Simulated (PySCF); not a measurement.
Gas-phase reaction: TaCl3NH + 2 HCl ⇌ TaCl5 + NH3

Computed with PySCF and rigid-rotor harmonic-oscillator thermochemistry at 1 bar. † marks an energy on the PBE0/def2-TZVP geometry and frequencies; other levels use their own. MP2 freezes the core. All species are closed-shell singlets. B3LYP is the form with VWN-RPA correlation. Ta: scalar-relativistic def2 core potential, no spin-orbit coupling. TaCl3NH: computed as isolated molecules; such fragments, hydroxides, amides, oligomers or adducts are transient or little studied in the gas. MP2 isn't extrapolated to the basis-set limit; its ΔH°(298 K) is -93.9 kJ in def2-SVP and -113.9 kJ in def2-TZVPP. The harmonic model lacks anharmonicity and excited electronic states, which grow with temperature; levels with a mode under 35 cm⁻¹ are left out. Soft modes under 120 cm⁻¹ make the harmonic entropy rough for TaCl3NH, TaCl5.

```tsv
level	ΔE electronic, kJ	ΔH°(298 K), kJ	ΔS°(298 K), J/K	ΔG°(1400 K), kJ
B3LYP/def2-TZVP†	-144	-122	-143	81
MP2/def2-SVP†	-117	-94	-143	109
MP2/def2-TZVPP†	-137	-114	-143	89
PBE/def2-SVP	-169	-148	-143	55
PBE0/def2-QZVP†	-163	-141	-143	62
PBE0/def2-SVP†	-165	-143	-143	60
PBE0/def2-TZVP	-162	-140	-143	63
ωB97M-V/def2-TZVP†	-160	-138	-143	65
ωB97X-V/def2-TZVP†	-155	-133	-143	70
```
ΔH° is lowest at PBE/def2-SVP and highest at MP2/def2-SVP†. No reference value is set beside these.
